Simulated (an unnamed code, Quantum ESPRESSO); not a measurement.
**HfTe (Fm-3m): zone-centre phonons**

Aim: the zone-centre modes of HfTe (Fm-3m).

Main program and level: Quantum ESPRESSO 7.5; DFT LDA, scalar-relativistic, plane waves, GBRV ultrasoft pseudopotentials.

This is a report of a sequence of runs, with most program output left out.

The structure was built from a prototype and need not be the compound's stable phase.

## Step 1: Set-up

Symmetry: Fm-3m, No. 225, cubic system. Conventional cell: a = 5.068 Å, b = 5.068 Å, c = 5.068 Å, α = 90.00°, β = 90.00°, γ = 90.00°. Hf has 6 Te at 2.53 Å nearest. Nearest to Te lie 6 Hf at 2.53 Å. Farther neighbours and most contacts between anions are not listed.

## Step 2: A probe with smearing

Before anything dear is run, a loose run with smearing shows whether this is a metal and how far the cell is from rest.

probe.in reads:

```
 &control
    calculation='scf',
    prefix='x',
    outdir='./tmp',
    pseudo_dir='./pseudo',
    tprnfor=.true.,
    tstress=.true.,
    verbosity='high',
 /
 &system
    ibrav=0,
    nat=2,
    ntyp=2,
    ecutwfc=40.0,
    ecutrho=240.0,
    occupations='smearing',
    smearing='gaussian',
    degauss=0.01,
 /
 &electrons
    conv_thr=1.0d-07,
    mixing_beta=0.7,
    electron_maxstep=100,
 /
ATOMIC_SPECIES
 Hf    178.4900  Hf.upf
 Te    127.6000  Te.upf
CELL_PARAMETERS angstrom
    -2.533800000    0.000000000    2.533800000
     0.000000000    2.533800000    2.533800000
    -2.533800000    2.533800000    0.000000000
ATOMIC_POSITIONS crystal
 Hf     0.000000000   0.000000000   0.000000000
 Te     0.500000000   0.500000000   0.500000000
K_POINTS automatic
 6 6 6 0 0 0
```

Launch:

```console
OMP_NUM_THREADS=1 mpirun -n 4 pw.x -nk 4 -in probe.in > probe.out
```

Numbers from this step:

| Quantity | Value |
| --- | --- |
| volume per atom | 16.27 Å³ |
| pressure | 86.35 GPa |
| gap on the k-mesh | 0 eV |

No gap opens on this mesh, so smearing is kept; the start stands at 86 GPa.

## Step 3: Relaxation

Frequencies change by per cents with a per cent of volume, so the structure is first brought to rest at this level of theory.

relax.in reads:

```
 &control
    calculation='vc-relax',
    prefix='x',
    outdir='./tmp',
    pseudo_dir='./pseudo',
    tprnfor=.true.,
    tstress=.true.,
    forc_conv_thr=2.0d-05,
    etot_conv_thr=1.0d-07,
    nstep=40,
 /
 &system
    ibrav=0,
    nat=2,
    ntyp=2,
    ecutwfc=40.0,
    ecutrho=240.0,
    occupations='smearing',
    smearing='mv',
    degauss=0.02,
 /
 &electrons
    conv_thr=1.0d-11,
    mixing_beta=0.7,
    electron_maxstep=100,
 /
 &ions
 /
 &cell
    press_conv_thr=0.1,
 /
ATOMIC_SPECIES
 Hf    178.4900  Hf.upf
 Te    127.6000  Te.upf
CELL_PARAMETERS angstrom
    -2.533800000    0.000000000    2.533800000
     0.000000000    2.533800000    2.533800000
    -2.533800000    2.533800000    0.000000000
ATOMIC_POSITIONS crystal
 Hf     0.000000000   0.000000000   0.000000000
 Te     0.500000000   0.500000000   0.500000000
K_POINTS automatic
 10 10 10 0 0 0
```

Launch:

```console
OMP_NUM_THREADS=1 mpirun -n 4 pw.x -nk 4 -in relax.in > relax.out
```

The steps of the relaxation:

```
step  energy less that of the first step (eV)  largest force (eV/Å)  pressure (GPa)  volume (Å³)
   1                                   0.0000                0.0000           85.46        32.53
   2                                  -2.6483                0.0000           -4.76        48.87
   3                                  -2.6766                0.0000           -2.48        47.61
   4                                  -2.6856                0.0000            0.29        46.32
   5                                  -2.6857                0.0000           -0.01        46.45
   6                                  -2.6857                0.0000            0.00        46.45
   7                                  -2.7355                0.0000           -0.03        46.45
```

```
     cell as run  before  after   change
           a (Å)   3.583  4.035  +12.6 %
           b (Å)   3.583  4.035  +12.6 %
           c (Å)   3.583  4.035  +12.6 %
volume (Å³/atom)   16.27  23.22  +42.8 %
```

Final coordinates:

```cif
data_structure
_symmetry_space_group_name_H-M 'P 1'
_symmetry_Int_Tables_number 1
_cell_length_a 4.0348
_cell_length_b 4.0348
_cell_length_c 4.0348
_cell_angle_alpha 60.000
_cell_angle_beta 60.000
_cell_angle_gamma 60.000
_cell_volume 46.45
loop_
_atom_site_label
_atom_site_type_symbol
_atom_site_fract_x
_atom_site_fract_y
_atom_site_fract_z
_atom_site_occupancy
Hf1 Hf 0.00000 0.00000 0.00000 1
Te2 Te 0.50000 0.50000 0.50000 1
```

The last row of the table of steps is pw.x's closing run on a basis chosen anew for the final cell, so its energy can jump.

Numbers from this step:

| Quantity | Value |
| --- | --- |
| volume per atom | 23.22 Å³ |
| pressure | -0.02600 GPa |

The volume changes by +42.8 % from the cell with which this run began.

## Step 4: Self-consistent run for the response

Perturbation theory inherits every error of the wavefunctions, so the threshold is set near the limit of the arithmetic. Smearing stays on, as the first look found no gap above 0.3 eV.

scf.in reads:

```
 &control
    calculation='scf',
    prefix='x',
    outdir='./tmp',
    pseudo_dir='./pseudo',
    tprnfor=.true.,
    tstress=.true.,
 /
 &system
    ibrav=0,
    nat=2,
    ntyp=2,
    ecutwfc=40.0,
    ecutrho=240.0,
    occupations='smearing',
    smearing='mv',
    degauss=0.02,
 /
 &electrons
    conv_thr=1.0d-12,
    mixing_beta=0.7,
    electron_maxstep=100,
 /
ATOMIC_SPECIES
 Hf    178.4900  Hf.upf
 Te    127.6000  Te.upf
CELL_PARAMETERS angstrom
    -2.853068442    0.000000000    2.853068442
     0.000000000    2.853068442    2.853068442
    -2.853068442    2.853068442    0.000000000
ATOMIC_POSITIONS crystal
 Hf     0.000000000   0.000000000   0.000000000
 Te     0.500000000   0.500000000   0.500000000
K_POINTS automatic
 12 12 12 0 0 0
```

Launch:

```console
OMP_NUM_THREADS=1 mpirun -n 4 pw.x -nk 4 -in scf.in > scf.out
```

Numbers from this step:

| Quantity | Value |
| --- | --- |
| pressure | -0.084 GPa |

The cell stands at -0.084 GPa, close enough for phonons.

## Step 5: Zone-centre response

At q = 0 one unit cell holds all displacements; symmetry groups them into irreducible representations that are solved one by one. With smeared occupations no response to a homogeneous field can be asked.

ph.in reads:

```
phonons
 &inputph
    prefix='x',
    outdir='./tmp',
    fildyn='g.dyn',
    tr2_ph=1.0d-18,
    alpha_mix(1)=0.4,
    nmix_ph=8,
 /
0.000000000 0.000000000 0.000000000
```

Launch:

```console
OMP_NUM_THREADS=1 mpirun -n 4 ph.x -nk 4 -in ph.in > ph.out
```

Hardware: 4 MPI ranks.

Numbers from this step:

```yaml
largest_acoustic_frequency_at_the_zone_centre_before_the_sum_rule: -2.67 cm⁻¹
highest_optical_zone_centre_mode_no_lo_to_term: 140.2 cm⁻¹
lowest_optical_zone_centre_mode: 140.2 cm⁻¹
```

The acoustic modes at Γ come out as far as 2.7 cm⁻¹ from zero, where they should vanish, a small numerical error.

## Step 6: Zone-centre analysis

A rigid shift of the crystal must cost nothing, but grids and finite bases break this; the acoustic sum rule is imposed before the matrix is diagonalised again.

dynmat.in reads:

```
 &input
    fildyn='g.dyn',
    asr='simple',
    fileig='dynmat.eig',
 /
```

Launch:

```console
dynmat.x -in dynmat.in > dynmat.out
```

Hardware: 1 thread.

This step gave:

```yaml
highest_optical_zone_centre_mode_no_lo_to_term: 140.3 cm⁻¹
lowest_optical_zone_centre_mode: 140.3 cm⁻¹
```

Unit eigenvectors of the mass-weighted matrix after the sum rule; no LO-TO term. Modes at Γ, with each element's share of the kinetic energy:

```
mode  frequency (cm⁻¹)  symmetry  Hf %  Te %
   1               0.0  acoustic    58    42
   2               0.0  acoustic    58    42
   3               0.0  acoustic    58    42
   4             140.3       T1u    42    58
   5             140.3       T1u    42    58
   6             140.3       T1u    42    58
```

Displacements in mode 5 (140.3 cm⁻¹), the largest set to 1:
```
Hf1  0.00  0.00 -0.71
Te2  0.00  0.00  1.00
```

The rule moves no optical mode by more than 0.1 cm⁻¹.

## Step 7: Sum rules set otherwise (asr no)

Without the rule the raw error of the acoustic modes shows.

dynmat.in reads:

```
 &input
    fildyn='g.dyn',
    asr='no',
    fileig='dynmat.eig',
 /
```

Launch:

```console
dynmat.x -in dynmat.in > dynmat.out
```

Hardware: 1 thread.

Numbers from this step:

```
highest optical zone-centre mode (no LO-TO term) : 140.2 cm⁻¹
lowest optical zone-centre mode                  : 140.2 cm⁻¹
```

Zone-centre frequencies as printed; negative means imaginary. Modes:

```
mode  frequency (cm⁻¹)
   1             -2.67
   2             -2.67
   3             -2.67
   4             140.2
   5             140.2
   6             140.2
```

Against the first rule no mode moves by more than 2.7 cm⁻¹.

## Step 8: Sum rules set otherwise: a sum rule for molecules or wires on a crystal

This rule also removes rotations, which suits wires and not a crystal; it is tried to see the harm.

dynmat.in reads:

```
 &input
    fildyn='g.dyn',
    asr='one-dim',
    fileig='dynmat.eig',
 /
```

Launch:

```console
dynmat.x -in dynmat.in > dynmat.out
```

The program raised no error, yet the settings are not those of a careful run.

The fault: a sum rule for molecules or wires on a crystal; 1 optical mode is projected out to zero frequency, as if it were a rotation.

For a crystal the rule has to be 'simple' or 'crystal'.

Zone-centre frequencies as printed; negative means imaginary. Modes:

```
mode  frequency (cm⁻¹)
   1                 0
   2                 0
   3                 0
   4                 0
   5             140.2
   6             140.2
```

## Step 9: Cross-check with the unnamed code

The same cell goes through another code, with its own cutoff. The potentials differ. Its k mesh is centred on Γ.

This step: DFT LDA, scalar-relativistic, plane waves, PseudoDojo norm-conserving pseudopotentials (unnamed code).

input.yaml reads:

```yaml
crystal:
  lattice:
    - [-2.853068442, 0.0, 2.853068442]
    - [0.0, 2.853068442, 2.853068442]
    - [-2.853068442, 2.853068442, 0.0]
  atoms:
    - { symbol: Hf, position: [0.0, 0.0, 0.0] }
    - { symbol: Te, position: [0.5, 0.5, 0.5] }
kpoints:
  mp_grid: { grid: [12, 12, 12] }
hamiltonian:
  xc: lda
  pseudopotentials: { kind: nc, accuracy: standard }
scf:
  occupations: { method: cold, width: 0.27211 }
output:
  eigenvalues: true
phonons:
  method: dfpt
```

Launch:

```console
dft run input.yaml --threads 4 --pin off --max-ram 8192MiB --backend cpu --events-out ev --progress --plain --runs-dir out
```

Elapsed: 35 s, on 4 threads; peak memory 2.1 GiB.

Numbers from this step:

```
sum-rule residual before enforcement             : 9.23e-5 eV/Å²
highest optical zone-centre mode (no LO-TO term) : 137.9 cm⁻¹
lowest optical zone-centre mode                  : 137.9 cm⁻¹
```

## Step 10: The two compared: QE GBRV and the unnamed code, PseudoDojo

Worked out from the results:

```yaml
root_mean_square_difference: 2.4 cm⁻¹
largest_difference: 2.4 cm⁻¹
```

Frequencies side by side, by row:

```
q (reciprocal lattice)  mode  QE GBRV (cm⁻¹)  unnamed, PseudoDojo (cm⁻¹)
                 0 0 0     1               0                          0
                 0 0 0     2               0                          0
                 0 0 0     3               0                          0
                 0 0 0     4           140.3                      137.9
                 0 0 0     5           140.3                      137.9
                 0 0 0     6           140.3                      137.9
```

At the zone centre the largest difference (acoustic modes at Γ apart) is 2 % of the highest mode.

## Step 11: Results

| Quantity | Value |
| --- | --- |
| space group after relaxation | Fm-3m |
| volume per atom | 23.2 Å³ |
| highest optical zone-centre mode (no LO-TO term) | 140.3 cm⁻¹ |
| imaginary optical modes at the zone centre (no q mesh in this session) | none |
| largest difference from the unnamed code, PseudoDojo | 2.4 cm⁻¹ |

**Reading.** At the LDA level the optical modes of HfTe (Fm-3m) at the zone centre lie at 140 cm⁻¹. The relaxation gained more than 0.3 eV an atom, so the start was far from this structure and its bonding may have changed. QE GBRV and the unnamed code, PseudoDojo differ by 2.4 cm⁻¹ in the root mean square and by 2.4 cm⁻¹ at most, 1.7 % of the highest mode compared (acoustic modes at Γ left out); the two use different potentials, and the cell was not relaxed for the second set. These are harmonic frequencies at zero temperature: anharmonic shifts and linewidths and thermal expansion are left out. Spin-orbit coupling is left out, which can matter for the heavy elements here. In a metal the frequencies hang on the k mesh and the smearing, most of all near Kohn anomalies. The LDA runs differ in the fit of the correlation energy, Perdew-Zunger in some and Perdew-Wang in others. The structure is a hypothetical one, built on a prototype.

[Host names and launcher messages were left out of these logs when they were recorded.]

[Logs are printed without paths, hosts, clocks, repeated set-up lines and the standing remarks that a program may print on its own settings, such as how far it seeks lower states.]

[Hosts, paths, dates, database ids (printed as entryN), source tags and the programs' standing remarks are cut or masked in the printed files.]
